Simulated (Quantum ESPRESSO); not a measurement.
```
TiTl2F6
1.0
    5.91908     0.00000     0.00000
   -2.95954     5.12607     0.00000
    0.00000     0.00000     4.76419
Ti Tl F
1 2 6
Direct
  0.00000   0.00000   0.00000
  0.66667   0.33333   0.31259
  0.33333   0.66667   0.68741
  0.84779   0.15221   0.77892
  0.15221   0.84779   0.22108
  0.84779   0.69558   0.77892
  0.15221   0.30442   0.22108
  0.30442   0.15221   0.77892
  0.69558   0.84779   0.22108
```
Geometry: a computed entry of the Materials Project; it was not checked against measured cells. It is TiTl2F6 in P-3m1; whether this form has been observed was not checked. Stability against distortions was not tested. Forces on the atoms reach 0.12 eV/Å at this level. The run has no spin polarisation.

A lattice sum over point charges, one formal value an element (Ti +4, Tl +1, F -1), with no Sternheimer factor, costs far less than a self-consistent run. Taken along the main axis of each site's self-consistent tensor, it gives:

```
site                        V along that axis, point charges (a.u.)
--------------------------  ---------------------------------------
Ti (atom 1)                                                   0.002
Tl (atoms 2, 3)                                              -0.005
F (atoms 4, 5, 6, 7, 8, 9)                                    0.154
```

Question: How do the values of the PAW reconstruction of the field gradient on a scalar-relativistic PBE ground state (a modified build of Quantum ESPRESSO, JTH datasets) compare?

Answer: 
```json
[
 {"site": "Ti", "Vzz, PAW (a.u.)": "0.129", "PAW over point charges": "–"},
 {"site": "Tl", "Vzz, PAW (a.u.)": "0.114", "PAW over point charges": "-22"},
 {"site": "F", "Vzz, PAW (a.u.)": "0.451", "PAW over point charges": "2.9"}
]
```
Along that axis the sign differs on Tl.  Cores are frozen. Against all-electron runs on small test molecules, this scheme's |Vzz| missed by −6 to +4 % (−29 % in KF) on F. Ti, Tl had no test against all-electron runs. Spin–orbit coupling is left out, a limit on Tl.
